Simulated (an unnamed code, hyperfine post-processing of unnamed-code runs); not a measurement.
# From spin density to shift: 31P in LiCuPO4

A spin-polarised calculation (DFT, PBEsol+U, plane-wave PAW, default files (PAW set soft_2), collinear spin, scalar-relativistic; the unnamed code) with all Cu moments parallel (S = 0.5 each) puts a spin density ρ↑ − ρ↓ of 0.1329 e/Å³, counted along the moments, at one P nucleus (4 Cu through links of 125 to 131° (3) and 139° (1)). Take g = 2, spin-only moments and Θ = 0 K (a pure Curie law); γ/2π of 31P is 17.2515 MHz/T.

**Task.** Find the contact field, the hyperfine constant and the contact shift at 298 K and 290 K, supposing that the crystal is a paramagnet with these local moments at both.

1. A spin density ρ_s carries a moment density μB ρ_s, and the contact field is B_c = (2μ₀/3) μB ρ_s. For 1 e/Å³ that is 7.769 T, so B_c = 1.033 T.

2. With H = A S·I summed over the ions, A = γB_c/(2πS) = 17.2515 × 1.033 / 0.5 = 35.6 MHz.

3. In a field B0 the paramagnet reaches only a fraction of saturation, M/M_sat = g μB (S + 1) B0 / [3 k_B (T − Θ)]. At 298 K this is 2.2541e-03 per tesla, or 0.530 % at 2.35 T.

4. The shift is that fraction of B_c over B0, so B0 drops out: δ = 1.033 × 2.2541e-03 × 10⁶ = 2330 ppm at 298 K.

5. At 290 K it scales by (298 − Θ)/(290 − Θ) = 1.028, to 2390 ppm.

6. The sign says that the spin at the nucleus is parallel to the Cu moments, as where half-filled orbitals delocalise onto the site. Over this level and the 2 others of the session's ladder with the same moment and an open gap (any hybrids aside), the field runs from 0.960 to 1.03 T. Orbital and pseudocontact parts are not included.

Measured cost of this study's runs, whether or not they are used above (unnamed code, LiCuPO4, 28 atoms), all on 8 threads of Arm Neoverse V1, shared host:

| run | level | k-mesh | cutoff | runs | wall time |
| --- | --- | --- | --- | --- | --- |
| relaxation of atoms and fields at the nuclei | PBEsol+U, spin-polarised | 5×2×3 | 420 eV | 1 | 72 s |
| SCF and fields at the nuclei | PBEsol+U, spin-polarised | 5×3×3 | 420 eV | 4 | 25 to 41 s each |
| SCF and fields at the nuclei | r2SCAN+U, spin-polarised | 5×3×3 | 500 eV | 1 | 58 s |

[Hosts, paths, dates, database ids (printed as entryN), source tags and the programs' standing remarks are cut or masked in the printed files.]
